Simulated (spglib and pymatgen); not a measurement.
# CePrAl₄ structure problem

A powder of CePrAl₄ is cubic.

Simulated powder pattern, Cu Kα, λ = 1.54184 Å (kinematic, ideal powder, no thermal factors, no anomalous dispersion; the 18 strongest lines at most, above 1 %, up to 2θ = 90°):

```tsv
2θ (°)	I/Imax (%)
19.20	54
31.61	96
37.25	100
38.97	5.5
45.31	6.6
49.64	14
56.30	37
60.05	32
66.02	22
69.46	10
75.04	16
78.32	11
79.40	1.9
83.70	1.6
86.90	6.0
```

Question: What lattice and cell parameters give these lines?

Answer: With 1/d² = (h² + k² + l²)/a², the values of sin²θ stand in the ratios 3 : 8 : 11 : 12 : 16 : 19 : 24 : 27 : 32 : 35 : 40 : 43 : 44 : 48 : 51. Centring F, a = b = c = 8.005 Å, α = β = γ = 90.00°. Lines: 19.20° (111), 31.61° (220), 37.25° (311), 38.97° (222), 45.31° (400), 49.64° (331), 56.30° (422), 60.05° (511)+(333), 66.02° (440), 69.46° (531), 75.04° (620), 78.32° (533), 79.40° (622), 83.70° (444), 86.90° (711)+(551). The structure behind the pattern has space group F-43m (No. 216); the lines alone need not fix it.

The structure is the DFT-relaxed one (GGA, GGA+U or r2SCAN) of Materials Project entry mp-1226498. Analysis: spglib and pymatgen, 0.01 Å.
